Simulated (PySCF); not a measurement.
HfOCl2, SMILES [O]=[Hf]([Cl])[Cl], multiplicity 1. Geometry optimised at B3LYP-D3(BJ)/def2-SVP. The spin state was assumed, not searched. The def2 effective core potentials stand for the cores of Hf; spin–orbit coupling is left out.

Q: Give the equilibrium geometry at B3LYP-D3(BJ)/def2-SVP (PySCF confirms it by a frequency run) as bond lengths and angles, and its point group. (The exact figures need the calculation; the answer reports its results.)

A: point group Cs.
Atoms: Hf1 O2 Cl3 Cl4. Bond lengths (Å): Hf1–O2 1.757, Hf1–Cl3 2.381, Hf1–Cl4 2.381. Bond angles (°): O2–Hf1–Cl3 110.8, O2–Hf1–Cl4 110.8, Cl3–Hf1–Cl4 117.7.
